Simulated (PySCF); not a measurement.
Gas-phase reaction: GaHCl₂ + GaCl ⇌ GaH + GaCl₃

Computed with PySCF and rigid-rotor harmonic-oscillator thermochemistry at 1 bar. † marks an energy on the PBE0/def2-TZVP geometry and frequencies; other levels use their own. MP2 and CCSD(T) freeze the core. All species are closed-shell singlets. B3LYP is the form with VWN-RPA correlation. Ga: all electrons, no relativistic terms. GaHCl₂, GaH: computed as isolated molecules; such fragments, hydroxides, amides, oligomers or adducts are transient or little studied in the gas. MP2 isn't extrapolated to the basis-set limit; its ΔH°(298 K) is 91.5 kJ in def2-SVP and 101.7 kJ in def2-TZVPP. CCSD(T) isn't extrapolated to the basis-set limit; its ΔH°(298 K) is 88.7 kJ in def2-SVP and 97.1 kJ in def2-TZVPP. The harmonic model lacks anharmonicity and excited electronic states, which grow with temperature; levels with a mode under 35 cm⁻¹ are left out.

```tsv
level	ΔE electronic, kJ	ΔH°(298 K), kJ	ΔS°(298 K), J/K	ΔG°(1600 K), kJ
B3LYP/def2-TZVP†	115	111	-15	130
CCSD(T)/def2-SVP†	93	89	-15	108
HF/def2-TZVP†	99	94	-15	113
MP2/def2-SVP†	96	91	-15	111
MP2/def2-TZVPP†	106	102	-15	121
PBE/def2-TZVP†	116	112	-15	131
PBE0/def2-SVP†	111	106	-15	126
PBE0/def2-TZVP	111	107	-15	126
ωB97M-V/def2-TZVP†	109	104	-15	123
ωB97X-V/def2-TZVP†	107	102	-15	121
```
ΔH° is lowest at CCSD(T)/def2-SVP† and highest at PBE/def2-TZVP†. No reference value is set beside these.
